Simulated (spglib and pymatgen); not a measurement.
**Er2OsC2: a form to analyse**

Space group Pnma (No. 62); a = 6.3952 Å, b = 5.0485 Å, c = 9.6677 Å, α = β = γ = 90.00°

```json
[
 {"atom": "Er", "site": "4c", "symmetry": ".m.", "x": "0.1804", "y": "0.2500", "z": "0.0533"},
 {"atom": "Er", "site": "4c", "symmetry": ".m.", "x": "0.0285", "y": "0.2500", "z": "0.7184"},
 {"atom": "Os", "site": "4c", "symmetry": ".m.", "x": "0.2221", "y": "0.2500", "z": "0.3662"},
 {"atom": "C", "site": "4c", "symmetry": ".m.", "x": "0.4582", "y": "0.2500", "z": "0.2419"},
 {"atom": "C", "site": "4c", "symmetry": ".m.", "x": "0.1734", "y": "0.7500", "z": "0.0551"}
]
```

Q: Compute the powder pattern for Mo Kα radiation (λ = 0.71073 Å).

A: Simulated powder pattern, Mo Kα, λ = 0.71073 Å (kinematic, ideal powder, no thermal factors, no anomalous dispersion; the 30 strongest lines at most, above 1 %, up to 2θ = 45°):

| 2θ (°) | d (Å) | I/Imax (%) | hkl |
|---|---|---|---|
| 14.19 | 2.878 | 18 | (103) |
| 15.03 | 2.716 | 79 | (013) |
| 15.12 | 2.701 | 32 | (210) |
| 15.31 | 2.667 | 28 | (202) |
| 15.70 | 2.602 | 100 | (211) |
| 16.19 | 2.524 | 72 | (020) |
| 16.34 | 2.500 | 56 | (113) |
| 18.01 | 2.270 | 16 | (203) |
| 18.09 | 2.261 | 11 | (104) |
| 21.24 | 1.928 | 17 | (204) |
| 21.59 | 1.898 | 12 | (123) |
| 22.35 | 1.833 | 20 | (222) |
| 24.31 | 1.688 | 14 | (223) |
| 24.36 | 1.684 | 9.8 | (124) |
| 26.04 | 1.577 | 9.2 | (401) |
| 26.29 | 1.562 | 16 | (106) |
| 26.82 | 1.532 | 17 | (224) |
| 26.97 | 1.524 | 22 | (314)+(410) |
| 27.55 | 1.493 | 17 | (116)+(125) |
| 27.56 | 1.492 | 16 | (033) |
| 27.94 | 1.472 | 21 | (231) |
| 28.30 | 1.454 | 10 | (412)+(323) |
| 28.32 | 1.453 | 13 | (133) |
| 29.89 | 1.378 | 8.5 | (413)+(315) |
| 30.81 | 1.338 | 11 | (421) |
| 31.03 | 1.329 | 19 | (126) |
| 31.62 | 1.304 | 8.9 | (117) |
| 32.71 | 1.262 | 9.7 | (040) |
| 35.71 | 1.159 | 15 | (334)+(307) |
| 39.43 | 1.053 | 8.9 | (327) |

The structure is the DFT-relaxed one (GGA, GGA+U or r2SCAN) of Materials Project entry mp-1213006. Analysis: spglib and pymatgen, 0.01 Å.
